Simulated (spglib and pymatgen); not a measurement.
**La$_{5}$NiPb$_{3}$ structure problem**

Space group P6₃/mcm (No. 193); a = 9.649 Å, b = 9.649 Å, c = 7.195 Å, α = 90.00°, β = 90.00°, γ = 120.00°

| atom | site | symmetry | x | y | z |
|---|---|---|---|---|---|
| La | 6g | m2m | 0.2382 | 0.2382 | 0.7500 |
| La | 4d | 3.2 | 0.3333 | 0.6667 | 0.0000 |
| Ni | 2b | -3.m | 0.0000 | 0.0000 | 0.0000 |
| Pb | 6g | m2m | 0.4020 | 0.4020 | 0.2500 |

Question: Compute the powder pattern for neutron radiation (λ = 1.5401 Å).

Answer: Simulated powder pattern, neutron, λ = 1.5401 Å (kinematic, ideal powder, no thermal factors, coherent scattering alone; the 30 strongest lines at most, above 1 %, up to 2θ = 90°):

| 2θ (°) | d (Å) | I/Imax (%) | hkl |
|---|---|---|---|
| 24.72 | 3.598 | 8.3 | (0002) |
| 30.88 | 2.892 | 86 | (2 1 -3 1) |
| 30.97 | 2.884 | 100 | (1 1 -2 2) |
| 32.10 | 2.785 | 47 | (3 0 -3 0) |
| 37.86 | 2.373 | 12 | (2 1 -3 2) |
| 39.35 | 2.287 | 8.5 | (2 2 -4 1) |
| 40.86 | 2.206 | 18 | (3 1 -4 1) |
| 45.21 | 2.004 | 31 | (2 2 -4 2) |
| 47.55 | 1.910 | 39 | (2 1 -3 3) |
| 49.96 | 1.823 | 21 | (4 1 -5 0) |
| 50.69 | 1.799 | 21 | (0004) |
| 54.87 | 1.671 | 17 | (5 0 -5 0) |
| 55.04 | 1.667 | 11 | (3 1 -4 3) |
| 56.52 | 1.626 | 14 | (4 1 -5 2) |
| 58.77 | 1.569 | 17 | (3 3 -6 1) |
| 61.07 | 1.516 | 24 | (5 0 -5 2) |
| 61.27 | 1.511 | 31 | (3 0 -3 4) |
| 63.27 | 1.468 | 23 | (3 3 -6 2) |
| 64.35 | 1.446 | 13 | (4 2 -6 2) |
| 70.27 | 1.338 | 14 | (5 2 -7 0) |
| 70.41 | 1.336 | 13 | (3 3 -6 3) |
| 72.04 | 1.310 | 21 | (2 1 -3 5) |
| 72.73 | 1.299 | 18 | (6 0 -6 2) |
| 73.93 | 1.281 | 24 | (4 1 -5 4) |
| 75.76 | 1.254 | 8.6 | (5 2 -7 2) |
| 77.94 | 1.224 | 21 | (5 0 -5 4) |
| 79.75 | 1.201 | 13 | (6 1 -7 2) |
| 82.86 | 1.164 | 21 | (1 1 -2 6) |
| 84.61 | 1.144 | 9.9 | (6 2 -8 1) |
| 85.63 | 1.133 | 9.7 | (5 3 -8 2)+(7 0 -7 2) |

The structure is the DFT-relaxed one (GGA, GGA+U or r2SCAN) of Materials Project entry mp-542804. Worked out with spglib and pymatgen to 0.01 Å.
